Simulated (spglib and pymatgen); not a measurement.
```cif
data_Mn4O28Sb4Tb8
_chemical_formula_sum 'Tb8 Mn4 Sb4 O28'
_space_group_name_H-M_alt 'Imma'
_space_group_IT_number 74
_space_group_name_Hall '-I 2b 2'
_cell_length_a 7.14810
_cell_length_b 7.48597
_cell_length_c 10.39760
_cell_angle_alpha 90.000
_cell_angle_beta 90.000
_cell_angle_gamma 90.000
loop_
_atom_site_label
_atom_site_type_symbol
_atom_site_symmetry_multiplicity
_atom_site_Wyckoff_symbol
_atom_site_fract_x
_atom_site_fract_y
_atom_site_fract_z
_atom_site_occupancy
Tb1 Tb 4 c 0.25000 0.25000 0.25000 1
Tb2 Tb 4 b 0.00000 0.00000 0.50000 1
Mn1 Mn 4 d 0.25000 0.25000 0.75000 1
Sb1 Sb 4 a 0.00000 0.00000 0.00000 1
O1 O 4 e 0.00000 0.25000 0.37700 1
O2 O 4 e 0.00000 0.25000 0.07790 1
O3 O 4 e 0.00000 0.25000 0.66870 1
O4 O 16 j 0.20740 0.53230 0.12570 1
```

### Question
Do the factor-group analysis of the Γ-point phonons.

### Answer
Point group mmm, 22 atoms in the primitive cell, 66 modes. Γ = 6Ag + 3B1g + 6B2g + 6B3g + 7Au + 14B1u + 12B2u + 12B3u. Acoustic: B1u + B2u + B3u. IR active: 13B1u + 11B2u + 11B3u. Raman active: 6Ag + 3B1g + 6B2g + 6B3g. Silent: 7Au. (Labels as in phonopy's character tables, standard setting.)

### Question
Which tensor components does the point group allow?

### Answer
| Quantity | Result |
|---|---|
| Point group | mmm |
| Centre of inversion | yes |
| Chiral (Sohncke) group | no |
| Spontaneous polarisation | forbidden |
| Dielectric tensor | 3 independent; non-zero ε11, ε22, ε33 |
| Piezoelectric tensor | all zero |
| Elastic tensor | 9 independent; non-zero C11, C12, C13, C22, C23, C33, C44, C55, C66 |

(Cartesian frame: a along x, b in the xy plane; Voigt indices.)

The structure is the DFT-relaxed one (GGA, GGA+U or r2SCAN) of Materials Project entry mp-1217713. Analysis: spglib and pymatgen, 0.01 Å.
